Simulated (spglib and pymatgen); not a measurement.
# Ce$_{5}$NiPb$_{3}$: a form to analyse

Space group P6₃/mcm (No. 193); a = b = 9.606 Å, c = 6.420 Å, α = β = 90.00°, γ = 120.00°

| atom | site | symmetry | x | y | z |
|---|---|---|---|---|---|
| Ce | 6g | m2m | 0.2385 | 0.2385 | 0.7500 |
| Ce | 4d | 3.2 | 0.3333 | 0.6667 | 0.0000 |
| Ni | 2b | -3.m | 0.0000 | 0.0000 | 0.0000 |
| Pb | 6g | m2m | 0.3954 | 0.3954 | 0.2500 |

### Question
Compute the powder pattern for Cu Kα radiation (λ = 1.54184 Å).

### Answer
Simulated powder pattern, Cu Kα, λ = 1.54184 Å (kinematic, ideal powder, no thermal factors, no anomalous dispersion; the 30 strongest lines at most, above 1 %, up to 2θ = 90°):

```tsv
2θ (°)	d (Å)	I/Imax (%)	hkl
23.13	3.846	13	(1 1 -2 1)
27.79	3.210	18	(0002)
28.38	3.144	14	(2 1 -3 0)
31.69	2.824	100	(2 1 -3 1)
32.28	2.773	48	(3 0 -3 0)
33.58	2.669	75	(1 1 -2 2)
35.32	2.541	7.5	(2 0 -2 2)
39.04	2.307	4.6	(3 1 -4 0)
40.09	2.249	12	(2 2 -4 1)
41.59	2.171	22	(3 1 -4 1)
47.27	1.923	16	(2 2 -4 2)
49.85	1.829	6.3	(3 2 -5 1)
50.26	1.815	6.7	(4 1 -5 0)
51.67	1.769	26	(2 1 -3 3)
55.21	1.664	10	(5 0 -5 0)
56.06	1.640	5.8	(3 2 -5 2)
57.41	1.605	9.5	(0004)
58.40	1.580	4.8	(4 1 -5 2)
58.73	1.572	6.4	(4 2 -6 0)
58.86	1.569	8.2	(3 1 -4 3)
59.51	1.553	8.5	(3 3 -6 1)
60.64	1.527	7.5	(4 2 -6 1)
62.92	1.477	20	(5 0 -5 2)
65.11	1.433	5.1	(3 3 -6 2)
67.42	1.389	12	(3 0 -3 4)
73.94	1.282	4.5	(3 3 -6 3)
80.86	1.189	7.1	(2 1 -3 5)
83.73	1.155	6.6	(5 0 -5 4)
86.69	1.123	4.6	(4 2 -6 4)
87.53	1.115	8.4	(5 3 -8 2)+(7 0 -7 2)
```

Coordinates from mp-640447 of the Materials Project (computed, not measured). (spglib and pymatgen; tolerance 0.01 Å.)
